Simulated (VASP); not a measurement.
# InBiTe2 with LDA: from relaxation to properties

Wanted: the relaxed cell of InBiTe2 and its properties. The steps: rough relaxation of the start cell, relaxing cell and atoms (LDA), density, ELF and potential (LDA), band structure (LDA) and density of states (LDA). The cell is invented: it takes the structure of a Materials Project entry for BiTe (space group 166 there), with some of its atoms replaced by other elements, volume scaled by an estimate. It may not be a known or stable phase. The atoms of the start are displaced at random from the sites of a P2/m cell.

Main program and level: VASP 6.6.1; LDA; plane waves and PAW (Bi_d, Te, In_d); invented cell.

Report form: the programs' logs are mostly left out.

### Step 1. The starting structure

Before any relaxation, the start is as follows. The structure is triclinic, space group P1 (No. 1). The conventional cell has a = 4.340 Å, b = 4.846 Å, c = 6.506 Å, α = 90.00°, β = 99.48°, γ = 90.00°. Nearest to Bi lie 6 Te at 3.24 to 3.26 Å. Nearest to Te lie 4 Bi at 3.24 to 3.26 Å and 2 In at 3.24 to 3.26 Å. Nearest to Te lie 4 In at 3.23 to 3.27 Å and 2 Bi at 3.24 to 3.26 Å. In has 6 Te at 3.23 to 3.27 Å nearest. It derives from BiTe. it takes the structure of a Materials Project entry for BiTe (space group 166 there), with some of its atoms replaced by other elements, volume scaled by an estimate. Farther neighbours and most contacts between anions are not listed.

Coordinates:

```cif
data_structure
_symmetry_space_group_name_H-M 'P 1'
_symmetry_Int_Tables_number 1
_cell_length_a 4.3402
_cell_length_b 4.8463
_cell_length_c 6.5057
_cell_angle_alpha 90.000
_cell_angle_beta 99.477
_cell_angle_gamma 90.000
_cell_volume 134.97
loop_
_atom_site_label
_atom_site_type_symbol
_atom_site_fract_x
_atom_site_fract_y
_atom_site_fract_z
_atom_site_occupancy
Bi1 Bi 0.00055 0.99817 0.49998 1
Te2 Te 0.49872 0.49687 0.50107 1
Te3 Te 0.99713 0.99961 0.99815 1
In4 In 0.50394 0.50050 0.00025 1
```

### Step 2. Rough relaxation of the start cell

The start is only an estimate, so a cheap relaxation brings it near a minimum before any careful run. LDA, the lowest rung, knows the local density alone.

Input file INCAR:

```
SYSTEM = InBiTe2
PREC = Normal
ENCUT = 400
EDIFF = 1E-05
NELM = 60
ISMEAR = 0
SIGMA = 0.05
LREAL = .FALSE.
ALGO = Fast
GGA = CA
NBANDS = 26
LORBIT = 11
LWAVE = .FALSE.
LCHARG = .FALSE.
KPAR = 2
IBRION = 2
NSW = 40
ISIF = 3
EDIFFG = -0.04
```

Input file POSCAR:

```
InBiTe2
1.0
    4.3401800000      0.0000000000      0.0000000000
    0.0000000000      4.8462790000      0.0000000000
   -1.0712150000      0.0000000000      6.4168590000
Bi Te In
1 2 1
Direct
    0.0005470000     -0.0018250000      0.4999750000
    0.4987170000      0.4968730000      0.5010680000
   -0.0028710000     -0.0003940000     -0.0018500000
    0.5039430000      0.5005030000      0.0002480000
```

Input file KPOINTS:

```
Automatic mesh
0
Gamma
4 4 3
0 0 0
```

The projector-augmented-wave data sets are Bi_d, Te and In_d (LDA family, release 64).

Run with:

```sh
$ mpirun -np 2 vasp_std
```

Wall time 45 s (2 MPI ranks of AMD EPYC 9R45, shared host); peak memory 0.32 GiB; 89 s of CPU time.

The k-mesh is coarse for a metal. This relaxation is a rough one on cheap settings, only to bring the start near its minimum. After so large a change of volume the plane waves of the start cell no longer fit, so the final stress carries a basis-set error.

Step by step:

```csv
step,energy less that of the first step (eV),largest force (eV/Å),pressure (GPa),volume (Å³)
1,0.0000,0.0293,-4.48,134.97
2,-0.2694,0.0616,2.08,117.29
3,-0.2844,0.0542,0.74,120.11
4,-0.2843,0.0535,0.55,120.42
5,-0.3163,0.0435,0.39,121.19
6,-0.3241,0.0303,0.33,122.08
7,-0.3408,0.0201,0.00,122.95
8,-0.3623,0.0297,-0.95,125.43
9,-0.3777,0.0258,-0.30,123.76
10,-0.3795,0.0237,-0.11,123.09
```

```csv
cell as run,before,after,change
a (Å),4.340,4.471,+3.0 %
b (Å),4.846,4.482,-7.5 %
c (Å),6.506,6.143,-5.6 %
β (°),99.48,90.85,-8.7 %
volume (Å³/atom),33.74,30.77,-8.8 %
```

The atoms that moved most (Å, as changes of fractional coordinates times the final cell):

```csv
atom,dx,dy,dz,length
Te3,0.011,-0.001,0.012,0.017
Te2,0.005,0.006,-0.010,0.013
In4,-0.013,-0.002,0.000,0.013
Bi1,-0.004,-0.003,-0.002,0.005
```

Final coordinates:

```xyz
4
Lattice="4.4566 0.0000 0.3615 0.0000 4.4817 -0.0002 -0.5871 -0.0002 6.1152" Properties=species:S:1:pos:R:3 pbc="T T T"
Bi   -0.2946   -0.0116    3.0553
Te    1.9333    2.2331    3.2341
Te   -0.0004   -0.0029    0.0000
In    2.2331    2.2411    0.1837
```

This step gave:

```
electrons                       : 40
bands                           : 26
irreducible k-points            : 26
symmetry operations             : 1
free energy (TOTEN)             : -16.21 eV
energy at zero smearing         : -16.20 eV
Fermi energy                    : 6.936 eV
pressure                        : -0.1140 GPa
metallic                        : yes
SCF cycles over all ionic steps : 86
```

It ends with a largest force of 0.024 eV/Å and a pressure of -0.11 GPa.

### Step 3. Relaxing cell and atoms (LDA)

Properties are meant for the cell that this level of theory prefers, so cell and atoms are relaxed first (ISIF = 3) until forces and stress are small; EDIFFG sets the threshold.

Input file INCAR:

```
SYSTEM = InBiTe2
PREC = Accurate
ENCUT = 400
EDIFF = 1E-06
NELM = 100
ISMEAR = 0
SIGMA = 0.05
LREAL = .FALSE.
ALGO = Normal
GGA = CA
NBANDS = 26
LORBIT = 11
LWAVE = .FALSE.
LCHARG = .FALSE.
KPAR = 2
IBRION = 2
NSW = 60
ISIF = 3
EDIFFG = -0.01
```

Input file POSCAR:

```
InBiTe2
1.0
    4.4565597672      0.0000115839      0.3614712426
    0.0000287087      4.4817143177     -0.0001779809
   -0.5870906779     -0.0002444074      6.1152375406
Bi Te In
1 2 1
Direct
    0.9997075021      0.9974423296      0.4996444368
    0.4995923138      0.4983045368      0.4993454421
    0.9999015134      0.9993624093      0.0000136071
    0.5011346707      0.5000477243      0.0004375140
```

Input file KPOINTS:

```
Automatic mesh
0
Gamma
5 5 4
0 0 0
```

Run with:

```sh
$ mpirun -np 2 vasp_std
```

The job ended after 4 min (2 MPI ranks; peak memory 0.43 GiB).

The steps of the relaxation:

```csv
step,energy less that of the first step (eV),largest force (eV/Å),pressure (GPa),volume (Å³)
1,0.0000,0.0230,-0.15,123.09
2,-0.0200,0.0146,-0.03,122.56
3,-0.0198,0.0131,0.03,122.40
4,-0.0203,0.0140,0.00,122.50
5,-0.0203,0.0138,0.00,122.48
6,-0.0208,0.0109,0.00,122.47
7,-0.0229,0.0046,0.02,122.42
8,-0.0267,0.0243,0.04,122.31
9,-0.0265,0.0710,0.05,122.01
10,-0.0282,0.0452,0.04,122.19
11,-0.0285,0.0459,0.04,122.20
12,-0.0291,0.0474,-0.01,122.24
13,-0.0291,0.0480,-0.03,122.26
14,-0.0295,0.0437,-0.03,122.23
15,-0.0305,0.0311,0.01,122.14
16,-0.0315,0.0074,0.08,121.95
17,-0.0316,0.0119,0.12,121.88
18,-0.0320,0.0161,0.02,122.13
19,-0.0321,0.0175,-0.02,122.21
20,-0.0321,0.0139,-0.02,122.18
21,-0.0322,0.0032,0.03,122.09
22,-0.0322,0.0016,-0.01,122.21
```

```csv
cell as run,before,after,change
a (Å),4.471,4.293,-4.0 %
b (Å),4.482,4.544,+1.4 %
c (Å),6.143,6.264,+2.0 %
β (°),90.85,90.07,-0.9 %
volume (Å³/atom),30.77,30.55,-0.7 %
```

Final coordinates:

```
Bi Te In
1.0
     4.27690    0.00002    0.37587
     0.00002    4.54378   -0.00005
    -0.55632   -0.00006    6.23965
Bi Te In
1 2 1
Cartesian
  3.9987 4.5375 3.4951
  1.8608 2.2657 3.3066
  4.2774 4.5387 0.3750
  2.1393 2.2674 0.1870
```

This step gave:

| Item | Value |
| --- | --- |
| irreducible k-points | 51 |
| free energy (TOTEN) | -16.25 eV |
| energy at zero smearing | -16.25 eV |
| Fermi energy | 6.691 eV |
| pressure | -0.01033 GPa |
| SCF cycles over all ionic steps | 138 |

It ends with a largest force of 0.002 eV/Å and a pressure of -0.01 GPa.

### Step 4. Density, ELF and potential (LDA)

A single point on the relaxed cell gives a clean self-consistent state, with density, ELF and potential written out.

Edit INCAR of step 3 so:

```diff
@@ -13,7 +13,5 @@
 LWAVE = .FALSE.
-LCHARG = .FALSE.
-KPAR = 2
-IBRION = 2
-NSW = 60
-ISIF = 3
-EDIFFG = -0.01
+LCHARG = .TRUE.
+ISIF = 2
+LELF = .TRUE.
+LVHAR = .TRUE.
```

Input file POSCAR:

```
InBiTe2
1.0
    4.2933807500      0.0000000000      0.0000000000
    0.0000000000      4.5437786200      0.0000000000
   -0.0079361500      0.0000000000      6.2643918100
Bi Te In
1 2 1
Direct
    0.0000000000      0.5000000000      0.5000000000
    0.5000000000      0.0000000000      0.5000000000
    0.0000000000      0.5000000000      0.0000000000
    0.5000000000      0.0000000000      0.0000000000
```

KPOINTS is that of step 3.

The cell reached was symmetrised within 0.01 Å before this step, which raises the operations from 1 to 4, which the run then keeps.

Run with:

```sh
$ mpirun -np 2 vasp_std
```

Wall time 14 s (2 MPI ranks); peak memory 0.3 GiB; 27 s of CPU time.

This step gave:

```yaml
scf_cycles: 12
irreducible_k_points: 33
symmetry_operations: 4
pressure: -0.002311 GPa
```

Valence electrons inside each PAW sphere by angular momentum. Sphere charges, by row:

```csv
atom,s (e),p (e),d (e),tot (e)
Bi1,1.578,1.237,9.936,12.75
Te2,1.406,1.934,0.041,3.38
Te3,1.402,1.944,0.037,3.383
In4,1.024,0.446,9.861,11.33
```

Electrostatic potential energy in the ac plane at fractional y = 0.000, with atoms of Te and In within 0.2 Å of it. With pseudopotentials it is smooth inside the atoms' cores, unlike the true potential.

Ten even steps from '0' (-93 eV) to '9' (4 eV), each cell a mean:
```
99997300148999
99998532368999
99999876789999
99999999999999
99999999999999
99999999999999
99999877899999
99998533479999
99996200148999
99985100027999
99996200037999
99997421258999
99999866789999
99999999999999
99999999999999
99999999999999
99999988899999
99998644579999
99997310258999
99996200047999
```
Columns run along a (4.3 Å; values clipped at the 3rd and 97th percentile), rows up along c (6.3 Å). Atoms in or near the plane, at fractional coordinates: Te at (0.50, 0.50), In at (0.50, 0.00).

Valence density in the ac plane at fractional y = 0.000, with atoms of Te and In within 0.2 Å of it. It is the smooth field of the valence electrons, not physical close to the nuclei.

Values in e/Å³, 20 rows by 14 columns, each cell a mean:
```
 0  0  0  0  1  3  7  9  6  2  1  0  0  0
 0  0  0  0  0  2  3  4  3  1  0  0  0  0
 0  0  0  0  0  0  1  1  1  0  0  0  0  0
 0  0  0  0  0  0  0  0  0  0  0  0  0  0
 0  0  0  0  0  0  0  0  0  0  0  0  0  0
 0  0  0  0  0  0  0  0  0  0  0  0  0  0
 0  0  0  0  0  0  0  0  0  0  0  0  0  0
 0  0  0  0  0  1  1  0  1  0  0  0  0  0
 0  0  0  0  0  0  0  0  0  0  0  0  0  0
 0  0  0  0  1  0  0  0  0  0  0  0  0  0
 0  0  0  0  0  0  0  0  0  0  0  0  0  0
 0  0  0  0  0  0  0  0  0  0  0  0  0  0
 0  0  0  0  0  0  1  1  0  0  0  0  0  0
 0  0  0  0  0  0  0  0  0  0  0  0  0  0
 0  0  0  0  0  0  0  0  0  0  0  0  0  0
 0  0  0  0  0  0  0  0  0  0  0  0  0  0
 0  0  0  0  0  0  0  1  0  0  0  0  0  0
 0  0  0  0  0  1  2  2  2  1  0  0  0  0
 0  0  0  0  1  3  6  7  5  2  0  0  0  0
 0  0  0  0  1  4  9 11  7  3  1  0  0  0
```
Columns run along a (4.3 Å), rows up along c (6.3 Å). Atoms in or near the plane, at fractional coordinates: Te at (0.50, 0.50), In at (0.50, 0.00).

ELF in the ac plane at fractional y = 0.000, with atoms of Te and In within 0.2 Å of it. It is the smooth field of the valence electrons, not physical close to the nuclei.

Ten even steps from '0' (0.02) to '9' (0.87), each cell a mean:
```
01223100023210
00123311233210
00122333332200
00012233322100
00012344432100
00135788864200
00258999997410
01479999998630
01589988899741
02689876799841
02589987899841
01589999999731
01368999998520
00146889875310
00013566543100
00012233322100
00122333322100
00123322333210
00223200133210
01233102023210
```
Columns run along a (4.3 Å), rows up along c (6.3 Å). Atoms in or near the plane, at fractional coordinates: Te at (0.50, 0.50), In at (0.50, 0.00).

The pressure is 0.00 GPa and the largest force 0.000 eV/Å.

### Step 5. Band structure (LDA)

The mesh alone shows little of the dispersion and can miss band extrema, so KPOINTS_OPT adds a path through the symmetry points after the self-consistent cycle.

Input file INCAR:

```
SYSTEM = InBiTe2
PREC = Accurate
ENCUT = 400
EDIFF = 1E-06
NELM = 100
ISMEAR = 0
SIGMA = 0.05
LREAL = .FALSE.
ALGO = Normal
GGA = CA
NBANDS = 34
LORBIT = 11
LWAVE = .FALSE.
LCHARG = .FALSE.
KPAR = 2
```

POSCAR is that of step 4.

KPOINTS is that of step 4.

Input file KPOINTS_OPT:

```
Line mode
16
Line-mode
Reciprocal
  0.00000000   0.00000000   0.00000000 GAMMA
  0.00000000   0.00000000   0.50000000 Y

  0.00000000   0.00000000   0.50000000 Y
 -0.49956667   0.00000000   0.50092343 H

 -0.49956667   0.00000000   0.50092343 H
 -0.50000000   0.00000000   0.50000000 C

 -0.50000000   0.00000000   0.50000000 C
 -0.50000000   0.50000000   0.50000000 E

 -0.50000000   0.50000000   0.50000000 E
 -0.50043333   0.50000000   0.49907657 M1

 -0.50043333   0.50000000   0.49907657 M1
 -0.50000000   0.50000000   0.00000000 A

 -0.50000000   0.50000000   0.00000000 A
 -0.50000000   0.00000000   0.00000000 X

 -0.50000000   0.00000000   0.00000000 X
 -0.50043333   0.00000000   0.49907657 H1

 -0.49956667   0.50000000   0.50092343 M
  0.00000000   0.50000000   0.50000000 D

  0.00000000   0.50000000   0.50000000 D
  0.00000000   0.50000000   0.00000000 Z

  0.00000000   0.00000000   0.50000000 Y
  0.00000000   0.50000000   0.50000000 D
```

Run with:

```sh
$ mpirun -np 2 vasp_std
```

Run time: 76 s. Hardware: 2 MPI ranks; peak memory 0.48 GiB.

Within 0.02 Å the cell has space group Pmmm; at a tight tolerance a small distortion makes it P2/m. Spin-orbit coupling is off here; with elements this heavy it splits and shifts levels by tenths of an eV or more.

This step gave:

```
bands    : 34
pressure : -0.006969 GPa
```

The electronic bands at the labelled points (eV, zero at the Fermi level; # counts the bands kept):

```csv
point,#5,#6,#7,#8,#9,#10,#11,#12
Γ,-2.87,-1.88,-1.77,-1.35,2.64,3.25,3.42,3.66
0.47 of the way,-3.27,-2.10,-1.55,-0.52,1.87,2.80,3.24,3.41
Y,-2.40,-1.88,-1.84,-1.51,2.10,3.13,3.26,3.43
0.53 of the way,-1.89,-1.85,-1.49,-0.38,1.05,1.24,1.28,2.67
H,-1.24,-1.18,-0.99,-0.77,-0.71,-0.33,1.35,1.85
0.53 of the way,-1.24,-1.18,-0.99,-0.77,-0.71,-0.33,1.35,1.85
C,-1.24,-1.18,-0.99,-0.77,-0.71,-0.33,1.35,1.85
0.47 of the way,-2.77,-2.24,-1.04,-0.13,0.35,1.95,2.32,2.41
E,-3.95,-3.90,-0.91,0.14,0.30,2.69,4.58,4.85
0.47 of the way,-3.95,-3.90,-0.91,0.14,0.30,2.69,4.58,4.85
M1,-3.95,-3.90,-0.91,0.14,0.30,2.69,4.58,4.85
0.53 of the way,-3.57,-3.52,-2.98,-1.54,2.82,3.31,3.32,4.93
A,-3.74,-3.28,-3.24,-3.02,2.68,2.69,4.54,4.83
0.47 of the way,-4.00,-3.18,-2.35,-1.37,2.55,2.67,3.40,3.44
X,-1.95,-1.74,-1.71,-0.95,0.16,1.70,2.11,2.61
0.47 of the way,-1.90,-1.62,-1.58,-0.81,-0.16,1.36,1.65,2.32
H1,-1.24,-1.18,-0.99,-0.77,-0.71,-0.33,1.35,1.85
jump to M,-3.95,-3.90,-0.91,0.14,0.30,2.69,4.58,4.85
0.47 of the way,-2.94,-2.32,-1.06,-0.15,0.31,2.12,3.18,3.25
D,-1.20,-0.86,-0.86,-0.46,-0.27,-0.26,1.71,1.89
0.47 of the way,-1.54,-1.17,-1.16,-0.30,0.18,1.69,1.78,2.34
Z,-1.60,-1.37,-1.26,-0.45,0.56,2.17,2.64,3.11
jump to Y,-2.40,-1.88,-1.84,-1.51,2.10,3.13,3.26,3.43
0.47 of the way,-2.03,-1.60,-1.48,-0.46,1.41,1.72,1.78,2.71
D,-1.20,-0.86,-0.86,-0.46,-0.27,-0.26,1.71,1.89
```

Of the projections kept (Bi, Te, In), the largest for each band there; the rest of the weight can lie on other orbitals:

```csv
point,#5,#6,#7,#8,#9,#10,#11,#12
Γ,In 0.72,Te 0.80,Te 0.79,Te 0.83,Te 0.53,Bi 0.63,Bi 0.60,Bi 0.54
Y,Te 0.78,Te 0.74,Te 0.81,Bi 0.44,Te 0.53,Te 0.54,Bi 0.60,In 0.54
H,Te 0.93,Te 0.92,Te 0.72,Bi 0.74,Bi 0.92,Bi 0.81,In 0.67,In 0.60
C,Te 0.93,Te 0.92,Te 0.72,Bi 0.74,Bi 0.92,Bi 0.81,In 0.67,In 0.60
E,Te 0.72,Te 0.70,Te 0.85,Bi 0.85,Te 0.64,In 0.80,Te 0.69,Te 0.63
M1,Te 0.72,Te 0.70,Te 0.85,Bi 0.85,Te 0.64,In 0.80,Te 0.69,Te 0.64
```

There is no gap at this level.

### Step 6. Density of states (LDA)

A density of states needs more k-points than a total energy; ISMEAR = -5 takes tetrahedra, and LORBIT projects the states on the PAW spheres. The mesh is finer than in the run before.

Edit INCAR of step 5 so:

```diff
@@ -5,3 +5,3 @@
 NELM = 100
-ISMEAR = 0
+ISMEAR = -5
 SIGMA = 0.05
@@ -15 +15,2 @@
 KPAR = 2
+NEDOS = 2001
```

POSCAR is that of step 5.

Input file KPOINTS:

```
Automatic mesh
0
Gamma
8 7 6
0 0 0
```

Run with:

```sh
$ mpirun -np 2 vasp_std
```

The job ended after 57 s (2 MPI ranks; peak memory 0.68 GiB).

With tetrahedra the forces and stress of a metal are not exact derivatives of the energy.

Numbers from this step:

```
SCF cycles             : 15
irreducible k-points   : 104
free energy (TOTEN)    : -16.22 eV
Fermi energy           : 6.904 eV
pressure               : 0.1123 GPa
DOS at the Fermi level : 1.046 states/eV/cell
```

The density of states has structure finer than the step of the table below, so its rows give means over 0.5 eV, whole bins alone (the curve runs from -12.0 to 5.00 eV). Peaks (eV: height): total -11.22: 5.33, -1.75: 3.80, 3.25: 4.19, 4.54: 4.36; Te p -2.20: 1.34, -1.75: 1.51, 3.25: 0.678, 4.54: 0.707; Bi p -3.79: 0.393, -0.38: 0.576, 0.98: 0.588, 3.25: 0.549; In p -2.73: 0.155, -0.38: 0.092, 3.18: 0.433, 4.54: 0.375; In s -5.84: 0.532, -0.38: 0.336, 0.83: 0.140.

States under -12.0 eV and over 5.0 eV are left out. Density of states against energy, zero at the Fermi level; means over each step; 7 of 8 lines; values in states/eV/cell:

```csv
energy (eV),total,Te p,Bi p,In p,In s,Te s,Te d
-11.5,2.65,0.00795,0.0301,0.0129,0.0281,1.51,6.4e-4
-11.0,2.08,0.00895,0.0169,0.00868,0.0126,1.18,6.4e-4
-10.5,1.16,0.0186,0.00915,0.00446,0.00515,0.408,9.1e-4
-10.0,1.64,0.0247,0.00938,0.00499,0.0161,0.546,0.00204
-9.5,0.581,0.00917,0.00419,9.4e-4,0.00919,0.182,7.8e-4
-9.0,0.203,0.00224,9.3e-4,2.5e-4,0.00362,0.0667,3.3e-4
-8.5,0,0,0,0,0,0,0
-8.0,0,0,0,0,0,0,0
-7.5,0,0,0,0,0,0,0
-7.0,0.00127,1.8e-4,0,0,4.2e-4,7.4e-6,0
-6.5,0.382,0.0570,8.6e-6,0.00199,0.125,0.00702,2.9e-4
-6.0,1.34,0.199,0.00403,0.0114,0.426,0.0448,0.00219
-5.5,2.06,0.361,0.0972,0.0352,0.421,0.0806,0.00327
-5.0,1.42,0.294,0.152,0.0222,0.134,0.0387,0.00308
-4.5,1.99,0.450,0.267,0.0269,0.127,0.0274,0.00645
-4.0,2.36,0.598,0.324,0.0447,0.0692,0.0270,0.00775
-3.5,2.61,0.728,0.268,0.0991,0.0485,0.0243,0.00978
-3.0,3.05,0.948,0.241,0.142,0.0374,0.0251,0.0113
-2.5,3.26,1.10,0.219,0.137,0.0338,0.0300,0.0129
-2.0,3.27,1.22,0.154,0.118,0.0442,0.0244,0.0123
-1.5,2.52,1.02,0.0620,0.0710,0.0476,0.0134,0.00857
-1.0,0.618,0.150,0.0404,0.0329,0.0950,0.0125,0.00848
-0.5,2.31,0.408,0.392,0.0764,0.271,0.0630,0.0427
0.0,1.16,0.200,0.229,0.0343,0.109,0.0331,0.0240
0.5,1.43,0.248,0.313,0.0475,0.0934,0.0486,0.0307
1.0,2.26,0.373,0.498,0.102,0.117,0.0898,0.0481
1.5,1.70,0.271,0.359,0.105,0.0536,0.0599,0.0429
2.0,1.80,0.248,0.298,0.196,0.0226,0.0502,0.0605
2.5,2.76,0.389,0.374,0.342,0.0247,0.0600,0.107
3.0,3.80,0.582,0.468,0.420,0.0302,0.0559,0.164
3.5,3.01,0.502,0.373,0.287,0.0346,0.0256,0.138
4.0,2.71,0.432,0.271,0.245,0.0464,0.0165,0.139
4.5,3.25,0.515,0.223,0.291,0.0531,0.0209,0.189
```

The finer mesh and the other smearing move the Fermi level by +0.21 eV from the 5×5×4 run, one measure of the sampling error in the zero of the bands above. Of the states within 0.3 eV of the Fermi level, the largest shares in the PAW spheres are Bi p 20 %, Te p 17 % and In s 9 %. The rest lies in smaller channels or between the spheres.

### Step 7. What came out

```yaml
relaxed_volume: 30.55 Å³/atom
relaxed_conventional_cell_a_b_c: 4.293, 4.544, 6.264 Å
space_group_after_relaxing_within_0p02_a_lengths_above_averaged_to_it: Pmmm (No. 47)
band_gap: none, a metal
dos_at_the_fermi_level: 1.05 states/eV/cell
```

What this shows: With LDA, InBiTe2 relaxes to 30.55 Å³/atom in space group Pmmm and comes out as a metal. Band structure (LDA): Of the bands kept, 3 cross the Fermi level on this path. Spin-orbit coupling is left out, and with elements this heavy it would split and shift bands near the Fermi level. The k-sampling is coarse for a metal, so the Fermi level, pressures and the shape of the cell carry errors. No search among competing phases was made. All values are for a static lattice at zero temperature.

[Lines on the potential files, build, host, timing and source positions are cut from VASP's logs without a mark.]

[Logs are printed without paths, hosts, clocks, repeated set-up lines and the standing remarks that a program may print on its own settings, such as how far it seeks lower states.]

[Hosts, paths, dates, database ids (printed as entryN), source tags and the programs' standing remarks are cut or masked in the printed files.]

[A measured line is paired with the nearest computed mode of its activity, which favours agreement.]

[In band tables of VASP the shares of atoms and orbitals are scaled to a sum of 1 inside the atoms' spheres.]
